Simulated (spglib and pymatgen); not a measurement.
**OsC4(ClO2)2 in C2/c**

Space group C2/c (No. 15); a = 6.6990 Å, b = 10.3620 Å, c = 11.8166 Å, α = 90.00°, β = 96.50°, γ = 90.00°

```tsv
atom	site	symmetry	x	y	z
Os	4e	2	0.0000	0.4306	0.2500
C	8f	1	0.0927	0.3016	0.1520
C	8f	1	0.2330	0.0645	0.6575
Cl	8f	1	0.3716	0.1015	0.3661
O	8f	1	0.0754	0.0649	0.6080
O	8f	1	0.1438	0.2221	0.0933
```

Task: Decompose the zone-centre vibrations into irreducible representations and say which are IR or Raman active.

Result: Point group 2/m, 22 atoms in the primitive cell, 66 modes. Γ = 16Ag + 17Bg + 16Au + 17Bu. Acoustic: Au + 2Bu. IR active: 15Au + 15Bu. Raman active: 16Ag + 17Bg. Silent: none. (Labels as in phonopy's character tables, standard setting.)

Structure: Materials Project mp-638236, relaxed with DFT. Worked out with spglib and pymatgen to 0.01 Å.
